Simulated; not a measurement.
Unnamed-code run on CuZn (P4mm, 2 atoms in the cell): self-consistent single point.

Method: PBE (plane waves, PAW; the unnamed code).

The change in words: lattice scaled by 0.98; kpoints.mp_grid.grid: 11 11 11 → 30 30 30. Reference geometry:
```
CELL_PARAMETERS angstrom
      2.94115     0.00000     0.00000
      0.00000     2.94115     0.00000
      0.00000     0.00000     2.94115
ATOMIC_POSITIONS crystal
  Zn 0.50000 0.50000 0.51700
  Cu 0.00000 0.00000 0.00000
```

Reference input (self-consistent single point, DFT, PBE, plane waves, default PAW files): basis.ecutwfc = 420 eV; kpoints.mp_grid.grid = 11 11 11; hamiltonian.xc = pbe; hamiltonian.pseudopotentials = {kind: paw} (the program's default PAW files); scf.occupations.method = gaussian; scf.occupations.width = 0.1 eV. This run's input differs from it in these lines:

Input for the unnamed code:
```diff
@@ -3,5 +3,5 @@
   lattice:
-    - [2.941150, 0.000000, 0.000000]
-    - [0.000000, 2.941150, 0.000000]
-    - [0.000000, 0.000000, 2.941150]
+    - [2.882327, 0.000000, 0.000000]
+    - [0.000000, 2.882327, 0.000000]
+    - [0.000000, 0.000000, 2.882327]
   atoms:
@@ -12,3 +12,3 @@
 kpoints:
-  mp_grid: { grid: [11, 11, 11] }
+  mp_grid: { grid: [30, 30, 30] }
 hamiltonian:
```

Log, with long lists cut:

```
SCF iter   1: F=—  HF=-9944.306920 eV  |F-HF|=—  |Δ(HF+E_count)|=         —  Δρ=2.36e-3  dr2=8.48e-4  ethr=1.77e-3  ⟨swp⟩=5.3  Hψ=185081  notcnv=0
all-band conjugate gradients solve this SCF's bands
preconditioner: auto → none
SCF iter   2: F=—  HF=-9944.307503 eV  |F-HF|=—  |Δ(HF+E_count)|=   5.83e-4  Δρ=9.28e-4  dr2=1.39e-4  ethr=2.73e-6  ⟨swp⟩=2.1  Hψ=89960  notcnv=0  defer=1
   [... lines left out ...]
SCF iter   4: F=—  HF=-9944.307509 eV  |F-HF|=—  |Δ(HF+E_count)|=   8.87e-6  Δρ=9.06e-5  dr2=9.51e-7  ethr=5.49e-8  ⟨swp⟩=2.3  Hψ=66162  notcnv=0  defer=1
iter 5 did not close the SCF: its close was put off for the readings that it lacked (scf_convergence_deferred on its scf_iter line)
SCF iter   5: F=-9944.307509 eV  HF=-9944.307509 eV  |F-HF|=6.91e-9  |Δ(HF+E_count)|=   4.61e-7  Δρ=1.42e-5  dr2=4.84e-8  ethr=3.07e-9  ⟨swp⟩=2.0  Hψ=61630  notcnv=0  defer=1
SCF iter   6: F=-9944.307509 eV  HF=-9944.307509 eV  |F-HF|=5.32e-9  |Δ(HF+E_count)|=   7.30e-8  Δρ=5.56e-6  dr2=9.08e-9  ethr=1.56e-10  ⟨swp⟩=3.7  Hψ=185041  notcnv=0
SCF 1 converged in 6 iterations: F = -9944.307509 eV  dr2 = 9.08e-9
Free energy (F): -9944.307509 eV
Internal energy: -9944.305108 eV  (E = F + TS)
E sigma→0 (E₀):  -9944.306308 eV
Entropy (-TS):   -0.002401 eV (-1.201 meV/atom)
Fermi energy:    15.780662 eV
--- Forces (eV/Å), atoms counted from 1 ---
  atom   1  Zn     0.00000000     0.00000000    -0.30838283
  atom   2  Cu     0.00000000     0.00000000     0.30838094
--- Stress (GPa, compression-positive) ---
       12.091973       0.000000       0.000000
        0.000000      12.091973       0.000000
        0.000000       0.000000      11.881100
  P = ⅓ Tr σ = 12.0217 GPa (120.217 kbar)
  The stress holds the Pulay correction. Without it, at fixed plane waves, as pw.x and ABINIT print it: P = 11.8474 GPa
```

The run converged in 6 iterations. Against the reference run the free energy goes up by 36.2 meV/atom, the pressure goes from 2.80 to 12.02 GPa and the largest force goes from 0.247 to 0.308 eV/Å.

The starting cell has typed, rounded lattice constants, without a prior relaxation at this level. Its lattice was rescaled by up to half a per cent. One atom was moved a little off its site on purpose. For this run, on top of that: lattice scaled by 0.98. Spin polarisation is off. With a pressure of about 12 GPa the cell is away from its equilibrium volume at this level. The unnamed code's pressure includes its estimate of the finite-basis (Pulay) stress.
